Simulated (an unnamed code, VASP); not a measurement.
# Ga8Sb3As5 (random alloy of the zinc-blende GaAs-GaSb line, x = 0.375): VASP beside the unnamed code

One calculation is typed for both programs; each brings its own data sets. How far apart do they land? Of the first pair: The structure shown is the start of the unnamed-code relaxation below; VASP solves that cell, so the two are compared at the walk's first step.

Method: plane waves, with VASP 6.6.1 beside it; PBE, in the unnamed code.

## Step 1: The starting structure

The cell holds 64 atoms: 32 Ga, 20 As and 12 Sb. Cell: a = 11.845 Å, b = 11.845 Å, c = 11.845 Å, α = 90.0°, β = 90.0°, γ = 90.0°. It derives from GaAs (zinc-blende GaAs-GaSb), repeated 2×2×2. Zinc-blende GaAs-GaSb: 64 atoms, 12 of 32 As sites given to Sb at random, cell and internal coordinates interpolated linearly between the end members (Vegard's rule); (so at first; earlier steps may have moved the atoms), displaced by a Gaussian of 0.02 A. Lattice constants are starting values near those of PBE.

## Step 2: unnamed code: relaxation, PBE

The unnamed code runs on its default PAW (the set named soft_2) files.

The two programs are compared at the cell with which this relaxation starts, whose forces are those of its first step.

Input file input.yaml:

```yaml
crystal:
  lattice:
    - [11.845, 0.0, 0.0]
    - [0.0, 11.845, 0.0]
    - [0.0, 0.0, 11.845]
  atoms:
    - { symbol: Ga, position: [0.00274, 0.99897, 0.99911] }
    - { symbol: As, position: [0.12319, 0.12646, 0.12111] }
    - { symbol: Ga, position: [0.00295, 0.24871, 0.25054] }
    - { symbol: Sb, position: [0.12458, 0.37747, 0.37152] }
    - { symbol: Ga, position: [0.24946, 0.99935, 0.25191] }
    - { symbol: Sb, position: [0.37314, 0.12471, 0.37352] }
    - { symbol: Ga, position: [0.25007, 0.25098, 0.99814] }
    - { symbol: As, position: [0.37693, 0.37652, 0.12585] }
    - { symbol: Ga, position: [0.00152, 0.99885, 0.49979] }
    - { symbol: As, position: [0.12342, 0.12455, 0.6259] }
    - { symbol: Ga, position: [0.99883, 0.24933, 0.74884] }
    - { symbol: As, position: [0.12357, 0.37387, 0.87498] }
    - { symbol: Ga, position: [0.24811, 0.0004, 0.7528] }
    - { symbol: Sb, position: [0.37625, 0.12468, 0.8735] }
    - { symbol: Ga, position: [0.24874, 0.25286, 0.50009] }
    - { symbol: As, position: [0.37392, 0.37532, 0.62855] }
    - { symbol: Ga, position: [0.0002, 0.50104, 0.00051] }
    - { symbol: Sb, position: [0.12441, 0.62307, 0.12441] }
    - { symbol: Ga, position: [0.99965, 0.75099, 0.25142] }
    - { symbol: As, position: [0.12657, 0.87548, 0.37649] }
    - { symbol: Ga, position: [0.24873, 0.50212, 0.25087] }
    - { symbol: Sb, position: [0.3745, 0.62582, 0.37487] }
    - { symbol: Ga, position: [0.25191, 0.75257, 0.00369] }
    - { symbol: Sb, position: [0.37264, 0.87256, 0.12415] }
    - { symbol: Ga, position: [0.00027, 0.50148, 0.50053] }
    - { symbol: As, position: [0.12159, 0.62448, 0.6264] }
    - { symbol: Ga, position: [0.00039, 0.75129, 0.74962] }
    - { symbol: As, position: [0.12466, 0.87532, 0.87569] }
    - { symbol: Ga, position: [0.25033, 0.5002, 0.74887] }
    - { symbol: Sb, position: [0.37564, 0.62521, 0.87691] }
    - { symbol: Ga, position: [0.25202, 0.75031, 0.49937] }
    - { symbol: As, position: [0.37392, 0.87572, 0.62513] }
    - { symbol: Ga, position: [0.49942, 7.0e-05, 0.99895] }
    - { symbol: As, position: [0.62618, 0.12425, 0.12707] }
    - { symbol: Ga, position: [0.50068, 0.251, 0.24815] }
    - { symbol: As, position: [0.62529, 0.37625, 0.37339] }
    - { symbol: Ga, position: [0.74955, 6.0e-05, 0.24768] }
    - { symbol: Sb, position: [0.87553, 0.12643, 0.37355] }
    - { symbol: Ga, position: [0.75059, 0.24778, 0.99993] }
    - { symbol: As, position: [0.87227, 0.37689, 0.12569] }
    - { symbol: Ga, position: [0.49996, 0.99869, 0.50215] }
    - { symbol: Sb, position: [0.62832, 0.12186, 0.62709] }
    - { symbol: Ga, position: [0.50275, 0.25057, 0.74798] }
    - { symbol: As, position: [0.62646, 0.37469, 0.87398] }
    - { symbol: Ga, position: [0.74792, 0.00093, 0.75134] }
    - { symbol: Sb, position: [0.87395, 0.12588, 0.87307] }
    - { symbol: Ga, position: [0.75135, 0.25008, 0.49968] }
    - { symbol: Sb, position: [0.87483, 0.37647, 0.62627] }
    - { symbol: Ga, position: [0.50089, 0.50023, 0.00013] }
    - { symbol: As, position: [0.62604, 0.62539, 0.12615] }
    - { symbol: Ga, position: [0.49948, 0.74589, 0.25175] }
    - { symbol: As, position: [0.62869, 0.87575, 0.37483] }
    - { symbol: Ga, position: [0.74977, 0.4998, 0.25003] }
    - { symbol: As, position: [0.87311, 0.62413, 0.37332] }
    - { symbol: Ga, position: [0.75042, 0.7495, 0.00084] }
    - { symbol: As, position: [0.87471, 0.87667, 0.12536] }
    - { symbol: Ga, position: [0.5037, 0.4968, 0.49891] }
    - { symbol: As, position: [0.62652, 0.62927, 0.62458] }
    - { symbol: Ga, position: [0.50007, 0.74962, 0.75225] }
    - { symbol: Sb, position: [0.62451, 0.87615, 0.87446] }
    - { symbol: Ga, position: [0.74785, 0.50053, 0.75085] }
    - { symbol: As, position: [0.87718, 0.62481, 0.87396] }
    - { symbol: Ga, position: [0.75095, 0.75041, 0.50047] }
    - { symbol: As, position: [0.87488, 0.87696, 0.62562] }
kpoints:
  mp_grid: { grid: [1, 1, 1] }
hamiltonian:
  xc: pbe
scf:
  occupations: { method: gaussian, width: 0.05 }
output:
  forces: true
relax:
  f_tol: 0.05
  max_steps: 150
  cell: {}
```

Started as:

```console
dft run input.yaml --threads 4 --pin off --max-ram 8192MiB --backend cpu --events-out ev --progress --plain --runs-dir out
```

Numbers of over 12 decimals in the logs are rounded to 6 here.

The program printed:

```text
Engine: dft, aarch64-unknown-linux-gnu
Pseudopotentials: kind: paw
Pseudopotential: Ga, paw, valence charge 13, recommended cutoff 420 eV (normal), Ga.paw
Pseudopotential: As, paw, valence charge 15, recommended cutoff 420 eV (normal), As.paw
Pseudopotential: Sb, paw, valence charge 15, recommended cutoff 420 eV (normal), Sb.paw
Functional definition: PBE
  parameter kappa = 0.804
  parameter beta = 0.066725
  exchange = pbe_x(kappa = kappa, mu = beta*pi^2/3)
  correlation = pbe_c(beta = beta)
Crystal: 64 atoms, lattice volume = 1661.901 Å³
Basis set: ecut = 420 eV, 32423 PW (Γ), exchange–correlation on 160×160×160 points (8 copies of the dense FFT grid, shifted against one another)
Bands: 538, of which v1, the nominal top of the filled ones, is band 448 counted from 1 (447 counted from 0)
Symmetry: 1 space group operations
Space group: P1 (ITA 1), of the structure as read, at distance tolerance 1.2e-4 Å
k-points: 1
Non-local potential: Ga, projectors of the file, l = 0: 2, l = 1: 2, l = 2: 3, l = 3: 1
Non-local potential: As, projectors of the file, l = 0: 2, l = 1: 2, l = 2: 3, l = 3: 1
Non-local potential: Sb, projectors of the file, l = 0: 2, l = 1: 2, l = 2: 2, l = 3: 2
PAW form: soft (Blöchl's): semilocal exchange-correlation on the pseudo side does not see the compensation charge
PAW one-centre angular grid: Ga, 590 points (default); XC on 64 Gauss nodes
PAW one-centre angular grid: As, 590 points (default); XC on 64 Gauss nodes
PAW one-centre angular grid: Sb, 590 points (default); XC on 64 Gauss nodes
Initial density: superposition of atomic densities (neutral atoms: chi_scale 0, normalization atom), corrected by the library's trained network
Initial wavefunctions: pseudopotential atomic-orbital guess
Functional: x = pbe(κ = 0.804, μ = 0.219515), c = pbe(β = 0.066725)
SCF iter   1: F=—  HF=-296000.986845 eV  |F-HF|=—  |Δ(HF+E_count)|=         —  Δρ=1.30e-3  dr2=4.45e-2  ethr=1.77e-3  ⟨swp⟩=6.0  Hψ=1968  notcnv=0
preconditioner: auto → LDOS  [metal: Δε(μ)=0.030 eV  Ē_g=14.036 eV  σ=0.050 eV  W_gap=0.31  n_scr=436 (ndim 8)  ℏωp=21.9 eV  f_vac=0.103  D(μ)=57.43/eV (n_scr^D=460)  β→1.0]
SCF iter   2: F=—  HF=-296000.950648 eV  |F-HF|=—  |Δ(HF+E_count)|=   3.62e-2  Δρ=1.28e-3  dr2=2.46e-2  ethr=4.97e-6  ⟨swp⟩=2.0  Hψ=1071  notcnv=0  defer=59
SCF iter   3: F=—  HF=-296000.938967 eV  |F-HF|=—  |Δ(HF+E_count)|=   1.17e-2  Δρ=2.60e-4  dr2=3.31e-3  ethr=2.74e-6  ⟨swp⟩=2.0  Hψ=902  notcnv=0  defer=59
SCF iter   4: F=—  HF=-296000.938385 eV  |F-HF|=—  |Δ(HF+E_count)|=   5.82e-4  Δρ=1.41e-4  dr2=1.37e-3  ethr=3.69e-7  ⟨swp⟩=2.0  Hψ=742  notcnv=0  defer=59
SCF iter   5: F=—  HF=-296000.938240 eV  |F-HF|=—  |Δ(HF+E_count)|=   1.45e-4  Δρ=9.29e-5  dr2=6.10e-4  ethr=1.53e-7  ⟨swp⟩=2.0  Hψ=742  notcnv=0  defer=59
SCF iter   6: F=—  HF=-296000.938153 eV  |F-HF|=—  |Δ(HF+E_count)|=   8.61e-5  Δρ=5.34e-5  dr2=1.95e-4  ethr=6.81e-8  ⟨swp⟩=2.0  Hψ=742  notcnv=0  defer=59
SCF iter   7: F=—  HF=-296000.938120 eV  |F-HF|=—  |Δ(HF+E_count)|=   3.36e-5  Δρ=2.49e-5  dr2=3.72e-5  ethr=2.18e-8  ⟨swp⟩=2.0  Hψ=792  notcnv=0  defer=59
SCF iter   8: F=—  HF=-296000.937877 eV  |F-HF|=—  |Δ(HF+E_count)|=   2.43e-4  Δρ=1.08e-5  dr2=6.99e-6  ethr=4.15e-9  ⟨swp⟩=2.0  Hψ=793  notcnv=0  defer=59
SCF iter   9: F=—  HF=-296000.937877 eV  |F-HF|=—  |Δ(HF+E_count)|=   2.85e-8  Δρ=6.90e-6  dr2=3.50e-6  ethr=7.80e-10  ⟨swp⟩=2.0  Hψ=742  notcnv=0  defer=59
SCF iter  10: F=—  HF=-296000.937876 eV  |F-HF|=—  |Δ(HF+E_count)|=   4.96e-7  Δρ=3.76e-6  dr2=1.33e-6  ethr=3.91e-10  ⟨swp⟩=2.0  Hψ=742  notcnv=0  defer=59
SCF iter  11: F=—  HF=-296000.937876 eV  |F-HF|=—  |Δ(HF+E_count)|=   1.53e-7  Δρ=2.69e-6  dr2=4.87e-7  ethr=1.48e-10  ⟨swp⟩=2.0  Hψ=742  notcnv=0  defer=59
SCF iter  12: F=-296000.937876 eV  HF=-296000.937876 eV  |F-HF|=7.42e-8  |Δ(HF+E_count)|=   4.89e-8  Δρ=1.48e-6  dr2=8.41e-8  ethr=1.12e-11  ⟨swp⟩=3.0  Hψ=1732  notcnv=0
SCF 1 converged in 12 iterations: F = -296000.937876 eV  dr2 = 8.41e-8
  greatest PAW one-centre occupation: 0.999 electrons in one spin orbital (limit 2), on the As atom at site 1 (counted from 0), in its partial waves of l = 2
relax step   1: F+E_penalty+E_count = -296000.93787602 eV  Δ(F+E_penalty+E_count) = +0.000e0 eV  max|allowed force component| = 1.550e0 eV/Å  Δτ_max = 0.0000 Å  P = +1.914 GPa  Ω = 1661.901 Å³  (12 SCF iters, dr2 threshold 1.00e-7 eV, accepted)
Crystal: 64 atoms, lattice volume = 1721.513 Å³
Basis set: ecut = 420 eV, 33573 PW (Γ), exchange–correlation on 160×160×160 points (8 copies of the dense FFT grid, shifted against one another)
Initial density: handed on by an earlier stage of this run
Initial wavefunctions: those handed on with the density
iter 1 solved again at ethr=1.11e-4 eV; its pass at ethr=3.10e-3 eV (dr2=9.97e-1 eV) is discarded
[...]
atom  12  As    -0.00401463     0.00296179     0.01112364
  atom  13  Ga    -0.00178824    -0.00393957    -0.00564023
  atom  14  Sb     0.00501885     0.00451350     0.00391699
  atom  15  Ga     0.00035302    -0.00330153    -0.00355876
  atom  16  As     0.00162662     0.00194468     0.00577835
  atom  17  Ga     0.00215449    -0.00045435    -0.01138887
  atom  18  Sb     0.00279566     0.00161761     0.00808032
  atom  19  Ga     0.00286061     0.00048720    -0.00550622
  atom  20  As    -0.00191771     0.00420236     0.00897810
  atom  21  Ga    -0.00246904    -0.00185009    -0.01532512
  atom  22  Sb    -0.00016133     0.00053888     0.01218468
  atom  23  Ga     0.00281789     0.00170471    -0.00974803
  atom  24  Sb    -0.00368001     0.00210224     0.00818003
  atom  25  Ga    -0.00309711     0.00106971    -0.01025471
  atom  26  As    -0.00219831     0.00100132     0.01203052
  atom  27  Ga     0.00073580    -0.00207432    -0.00675984
  atom  28  As     0.00300839     0.00334729     0.00457954
  atom  29  Ga     0.00401184    -0.00662223    -0.01189403
  atom  30  Sb    -0.00577312     0.00564412     0.00668692
  atom  31  Ga    -0.00151760    -0.00087295    -0.00859323
  atom  32  As     0.00610996     0.00254706     0.01156090
  atom  33  Ga    -0.00679258    -0.00344563    -0.00672640
  atom  34  As    -0.00151150     0.00211564     0.01277741
  atom  35  Ga     0.00255906    -0.00107725    -0.00521126
[...]
atom  57  Ga    -0.00230666    -0.00273176    -0.00230692
  atom  58  As    -0.00146085     0.00193962     0.00326363
  atom  59  Ga     0.00081722    -0.00388995    -0.01321619
  atom  60  Sb     0.00489872     0.00310241     0.00919346
  atom  61  Ga     0.00145985    -0.00482586    -0.00496599
  atom  62  As    -0.00081016     0.00436114     0.00759068
  atom  63  Ga     0.00086759    -0.00472761    -0.00269371
  atom  64  As    -0.00159825     0.00051579     0.00443229
  max |Σ_I F_I| component: 2.44e-7 eV/Å
--- Stress (GPa, compression-positive) ---
       -0.018968      -0.005526      -0.008159
       -0.005526      -0.003737       0.003413
       -0.008159       0.003413       0.022754
  P = ⅓ Tr σ = 0.0000 GPa (0.000 kbar)
--- Relaxed structure (7 steps of the walk, 6 accepted, 1 SCFs on fresh bases) ---
  F+E_penalty+E_count = -296003.97647586 eV   max|allowed force component| = 1.552e-2 eV/Å   (the final SCF, on the basis selected at the relaxed cell)
  cell:  # Å, volume = 1698.6198 Å³
    - [11.928630, -0.059951, 0.055215]
    - [-0.059951, 11.924836, 0.053124]
    - [0.055215, 0.053124, 11.942141]
  atoms:
    - { symbol: Ga, position: [0.00511023, 0.993125, 1.005802] }
    - { symbol: As, position: [0.121294, 0.124364, 0.123912] }
    - { symbol: Ga, position: [-0.00129234, 0.252263, 0.235388] }
    - { symbol: Sb, position: [0.123754, 0.375089, 0.376030] }
    - { symbol: Ga, position: [0.235873, 1.002592, 0.251823] }
    - { symbol: Sb, position: [0.373772, 0.124159, 0.376195] }
    - { symbol: Ga, position: [0.243999, 0.256871, 1.005061] }
    - { symbol: As, position: [0.378632, 0.371972, 0.123575] }
    - { symbol: Ga, position: [0.00490773, 0.996763, 0.506392] }
    - { symbol: As, position: [0.126962, 0.120504, 0.628312] }
    - { symbol: Ga, position: [1.013234, 0.249517, 0.748868] }
    - { symbol: As, position: [0.123489, 0.374512, 0.875662] }
    - { symbol: Ga, position: [0.246935, -0.00648843, 0.745462] }
    - { symbol: Sb, position: [0.371213, 0.127040, 0.876473] }
    - { symbol: Ga, position: [0.252472, 0.250323, 0.512525] }
    - { symbol: As, position: [0.374246, 0.376825, 0.628711] }
    - { symbol: Ga, position: [-0.00713884, 0.494638, -0.00868123] }
    - { symbol: Sb, position: [0.119650, 0.624009, 0.124236] }
    - { symbol: Ga, position: [0.993928, 0.756147, 0.257660] }
    - { symbol: As, position: [0.119642, 0.874945, 0.379816] }
    - { symbol: Ga, position: [0.260812, 0.496769, 0.240699] }
    - { symbol: Sb, position: [0.377265, 0.623957, 0.379128] }
    - { symbol: Ga, position: [0.245556, 0.757893, -0.010106] }
    - { symbol: Sb, position: [0.373872, 0.876137, 0.127852] }
    - { symbol: Ga, position: [0.000503092, 0.517127, 0.496862] }
    - { symbol: As, position: [0.121567, 0.627784, 0.627366] }
    - { symbol: Ga, position: [-0.00151198, 0.748452, 0.751391] }
    - { symbol: As, position: [0.119860, 0.874304, 0.872335] }
    - { symbol: Ga, position: [0.242756, 0.496058, 0.743195] }
    - { symbol: Sb, position: [0.373878, 0.621545, 0.872862] }
    - { symbol: Ga, position: [0.242940, 0.754671, 0.503015] }
    - { symbol: As, position: [0.370457, 0.871327, 0.622908] }
    - { symbol: Ga, position: [0.509549, 0.010776, 1.003615] }
    - { symbol: As, position: [0.627337, 0.128359, 0.128712] }
    - { symbol: Ga, position: [0.505800, 0.255726, 0.245991] }
    - { symbol: As, position: [0.624016, 0.378909, 0.372371] }
    - { symbol: Ga, position: [0.745687, -0.00620404, 0.243323] }
    - { symbol: Sb, position: [0.874135, 0.121551, 0.373264] }
    - { symbol: Ga, position: [0.745336, 0.256878, 1.003381] }
    - { symbol: As, position: [0.870909, 0.376627, 0.123577] }
    - { symbol: Ga, position: [0.499730, 0.986317, 0.496225] }
    - { symbol: Sb, position: [0.622335, 0.123811, 0.624286] }
    - { symbol: Ga, position: [0.501449, 0.264672, 0.751954] }
    - { symbol: As, position: [0.624366, 0.379312, 0.879834] }
    - { symbol: Ga, position: [0.761620, -0.0042656, 0.740524] }
    - { symbol: Sb, position: [0.876968, 0.123841, 0.879210] }
    - { symbol: Ga, position: [0.746721, 0.259428, 0.490032] }
    - { symbol: Sb, position: [0.874690, 0.379298, 0.627835] }
    - { symbol: Ga, position: [0.506377, 0.498506, 0.00610599] }
    - { symbol: As, position: [0.630943, 0.621117, 0.128055] }
    - { symbol: Ga, position: [0.514783, 0.748829, 0.248237] }
    - { symbol: As, position: [0.628563, 0.869729, 0.375508] }
    - { symbol: Ga, position: [0.753579, 0.501507, 0.251269] }
    - { symbol: As, position: [0.871015, 0.627959, 0.376350] }
    - { symbol: Ga, position: [0.759413, 0.742997, 0.00601659] }
    - { symbol: As, position: [0.874686, 0.871647, 0.127985] }
    - { symbol: Ga, position: [0.507300, 0.495330, 0.506262] }
    - { symbol: As, position: [0.626490, 0.624488, 0.624877] }
    - { symbol: Ga, position: [0.499954, 0.750381, 0.735501] }
    - { symbol: Sb, position: [0.627758, 0.870811, 0.875932] }
    - { symbol: Ga, position: [0.744725, 0.509203, 0.757448] }
    - { symbol: As, position: [0.874121, 0.624074, 0.876337] }
    - { symbol: Ga, position: [0.751387, 0.749404, 0.499938] }
    - { symbol: As, position: [0.878292, 0.868288, 0.623878] }
```

It took 3.8 min on 4 threads of Arm Neoverse V1, shared host; peak memory 2.6 GiB.

(Continued in part 2 of 2.)

[Lines on the potential files, build, host, timing and source positions are cut from VASP's logs without a mark.]

[Logs are printed without paths, hosts, clocks, repeated set-up lines and the standing remarks that a program may print on its own settings, such as how far it seeks lower states.]

[Hosts, paths, dates, database ids (printed as entryN), source tags and the programs' standing remarks are cut or masked in the printed files.]

[VASP runs that did not converge can be left out without a line of their own.]
